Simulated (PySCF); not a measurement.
Gas-phase reaction: SnF2 + Sn(OH)2 ⇌ Sn2O2 + 2 F + H2

Computed with PySCF (xtb for GFN2) and rigid-rotor harmonic-oscillator thermochemistry at 1 bar. † marks an energy on the PBE0/def2-TZVP geometry and frequencies; other levels use their own. MP2 and CCSD(T) freeze the core. Open shells (unrestricted): F (multiplicity 2, electronic degeneracy 6); the rest are closed-shell singlets. GFN2 has no spin-polarisation term. Spin-orbit splitting is ignored; it lowers the true energy and changes the entropy of F. Sn: scalar-relativistic def2 core potential, no spin-orbit coupling. Sn(OH)2, Sn2O2: computed as isolated molecules; such fragments, hydroxides, amides, oligomers or adducts are transient or little studied in the gas. MP2 isn't extrapolated to the basis-set limit; its ΔH°(298 K) is 771.6 kJ in def2-SVP and 819.6 kJ in def2-TZVPP. CCSD(T) isn't extrapolated to the basis-set limit; its ΔH°(298 K) is 733.0 kJ in def2-SVP and 781.3 kJ in def2-TZVPP. The harmonic model lacks anharmonicity and excited electronic states, which grow with temperature; levels with a mode under 35 cm⁻¹ are left out. Internal rotation in Sn(OH)2 is treated as a harmonic vibration of one conformer, which makes the entropy rough.

ΔH° and ΔS° at 298 K: BLYP/def2-TZVP† 836 kJ, 188 J/K; CCSD(T)/def2-SVP† 733 kJ, 188 J/K; GFN2-xTB 951 kJ, 180 J/K; MP2/def2-TZVPP† 820 kJ, 188 J/K; PBE/def2-SVP 837 kJ, 191 J/K; PBE0/def2-QZVP† 821 kJ, 188 J/K.

Task: With the heat capacities included, give log10 K (1 bar) at 600, 1000, 1200, 1400, 2500 K from BLYP/def2-TZVP†, CCSD(T)/def2-SVP†, GFN2-xTB, MP2/def2-TZVPP†, PBE/def2-SVP, PBE0/def2-QZVP†.

Result: 
```tsv
T (K)	BLYP/def2-TZVP†	CCSD(T)/def2-SVP†	GFN2-xTB	MP2/def2-TZVPP†	PBE/def2-SVP	PBE0/def2-QZVP†
600	-62.8	-53.8	-73.2	-61.4	-62.7	-61.5
1000	-33.5	-28.1	-40.0	-32.7	-33.4	-32.7
1200	-26.2	-21.7	-31.7	-25.5	-26.1	-25.5
1400	-20.9	-17.1	-25.7	-20.3	-20.8	-20.4
2500	-7.1	-4.9	-10.0	-6.7	-6.9	-6.8
```
